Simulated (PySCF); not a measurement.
Gas-phase reaction: 3 HI + BH = BI3 + 4 H

Method: PySCF energies plus ideal-gas RRHO corrections (1 bar). † marks an energy on the PBE0/def2-TZVP geometry and frequencies; other levels use their own. MP2 freezes the core. Open shells (unrestricted): H (multiplicity 2); the rest are closed-shell singlets. I: scalar-relativistic def2 core potential, no spin-orbit coupling. MP2 isn't extrapolated to the basis-set limit.

```
level            ΔH°(298 K), kJ
---------------  --------------
MP2/def2-SVP†               246
MP2/def2-TZVPP†             [?]
PBE/def2-SVP                277
PBE/def2-TZVP†              296
PBE0/def2-SVP†              [?]
```

### Question
Fill in the missing entries.

### Answer

- MP2/def2-TZVPP†, ΔH°(298 K), kJ: 264
- PBE0/def2-SVP†, ΔH°(298 K), kJ: 286
